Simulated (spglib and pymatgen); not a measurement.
Space group Pmc2₁ (No. 26); a = 3.0682 Å, b = 5.8975 Å, c = 5.2730 Å, α = 90.00°, β = 90.00°, γ = 90.00°

```json
[
 {"atom": "Cr", "site": "2b", "symmetry": "m..", "x": "0.5000", "y": "0.0507", "z": "0.9946"},
 {"atom": "Fe", "site": "2a", "symmetry": "m..", "x": "0.0000", "y": "0.4453", "z": "0.0059"},
 {"atom": "P", "site": "2b", "symmetry": "m..", "x": "0.5000", "y": "0.3230", "z": "0.3110"},
 {"atom": "P", "site": "2a", "symmetry": "m..", "x": "0.0000", "y": "0.1904", "z": "0.6885"}
]
```

Problem. What layers does a cut along (110) meet, and what is the surface unit cell?

Solution. Surface mesh 5.273 Å × 6.648 Å, angle 90.0°, area 35.05 Å². The stacking repeats (up to a lateral shift) every 2.722 Å. Layers (atoms within 0.1 Å grouped), per mesh:

```tsv
layer	height (Å)	atoms	gap to next (Å)
1	0.02	P2	0.72
2	0.74	Fe Cr	0.29
3	1.02	Cr Fe	0.72
4	1.74	P2	1.00
```

Structure: Materials Project mp-1226245, relaxed with DFT. (spglib and pymatgen; tolerance 0.01 Å.)
